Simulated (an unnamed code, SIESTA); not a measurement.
**One structure in several programs: TiMo (P1, 2 atoms in the cell)**

Self-consistent single point.

```
CELL_PARAMETERS angstrom
      1.59357    -2.36043     0.00000
      1.59357     2.36043     0.00000
      0.00000     0.00000     4.25072
ATOMIC_POSITIONS crystal
  Ti 0.50022 0.49858 0.49666
  Mo 0.99978 0.00142 0.00334
```

Shared settings, as the unnamed code writes them: kpoints.mp_grid.grid = 10 10 6; magnetization.spin_orbit = true; scf.occupations.method = gaussian; scf.occupations.width = 0.136 eV. Potentials and cutoffs stand in the table.

```
code                                                                                                                                                               model  pressure (GPa)  largest force (eV/Å)       cutoff
------  ----------------------------------------------------------------------------------------------------------------------------------------------------------------  --------------  --------------------  -----------
unnamed                                                                                                         PBEsol with spin-orbit coupling, PAW files made with PBE           -6.58                 0.147      default
SIESTA  GGA PBEsol with spin-orbit coupling, numerical atomic orbitals DZP, PseudoDojo PBEsol fully relativistic norm-conserving potentials (rewritten from UPF to PSML)               –                 0.165  grid 300 Ry
```

A dash marks a value that a program does not give, or that is left out as unsure.

The spread over the programs that give each value: largest force within 0.018 eV/Å.

SIESTA uses small atom-centred bases, whose incompleteness enters pressures, forces and empty levels differently from a plane-wave cutoff.

The starting cell comes from a database of computed structures (which also holds hypothetical and non-ambient phases and stackings), without a prior relaxation at this level. Its atoms were displaced at random from the sites of space group no. 65.

Keys are those of the unnamed code.
